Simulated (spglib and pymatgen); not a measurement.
# K$_{3}$GaTe$_{3}$ in P2₁/c

Space group P2₁/c (No. 14); a = 8.6540 Å, b = 13.7644 Å, c = 11.3321 Å, α = γ = 90.00°, β = 127.52°

| atom | site | symmetry | x | y | z |
|---|---|---|---|---|---|
| K | 4e | 1 | 0.3353 | 0.4058 | 0.1004 |
| K | 4e | 1 | 0.8775 | 0.3101 | 0.0906 |
| K | 4e | 1 | 0.3625 | 0.1145 | 0.0248 |
| Ga | 4e | 1 | 0.0653 | 0.0644 | 0.1652 |
| Te | 4e | 1 | 0.1645 | 0.8900 | 0.1285 |
| Te | 4e | 1 | 0.3563 | 0.1869 | 0.3153 |
| Te | 4e | 1 | 0.1323 | 0.5553 | 0.2318 |

Generate every atomic position in the conventional cell.

28 atoms, in fractional coordinates:

```csv
atom,x,y,z
K,0.3353,0.0942,0.6004
K,0.3353,0.4058,0.1004
K,0.6647,0.5942,0.8996
K,0.6647,0.9058,0.3996
K,0.1225,0.6899,0.9094
K,0.1225,0.8101,0.4094
K,0.8775,0.1899,0.5906
K,0.8775,0.3101,0.0906
K,0.3625,0.1145,0.0248
K,0.3625,0.3855,0.5248
K,0.6375,0.6145,0.4752
K,0.6375,0.8855,0.9752
Ga,0.0653,0.0644,0.1652
Ga,0.0653,0.4356,0.6652
Ga,0.9347,0.5644,0.3348
Ga,0.9347,0.9356,0.8348
Te,0.1645,0.6100,0.6285
Te,0.1645,0.8900,0.1285
Te,0.8355,0.1100,0.8715
Te,0.8355,0.3900,0.3715
Te,0.3563,0.1869,0.3153
Te,0.3563,0.3131,0.8153
Te,0.6437,0.6869,0.1847
Te,0.6437,0.8131,0.6847
Te,0.1323,0.5553,0.2318
Te,0.1323,0.9447,0.7318
Te,0.8677,0.0553,0.2682
Te,0.8677,0.4447,0.7682
```

Structure: Materials Project mp-541688, relaxed with DFT. By spglib and pymatgen, symprec 0.01 Å.
